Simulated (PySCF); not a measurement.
The numbers are results of PBE-D3(BJ)/def2-TZVP // r2SCAN-D4/def2-TZVP (PySCF), not measurements. Isolated molecules, 0 K electronic values unless said otherwise. One relaxed conformer stands for a flexible species; it need not be the lowest. Excitations are Tamm–Dancoff values on a coarser integration grid. The basis has no diffuse functions, so Rydberg states are missing or too high.

Reference species (SMILES): `[NH2][In]([NH2])[NH2]` (neutral, multiplicity 1).

```json
{
 "S1 excitation (TDA)": "4.15 eV",
 "LUMO": "-1.57 eV"
}
```

Changed species: `[NH2][In]([NH2])[F]` (2 of 3 F replaced by NH2; the reference has 3 of 3 F replaced by NH2).

Task: What does the change do to the S1 excitation (TDA) and LUMO?

Result: the S1 excitation (TDA) increases by 0.10 eV, to 4.25 eV; the LUMO decreases by 0.64 eV, to -2.21 eV.
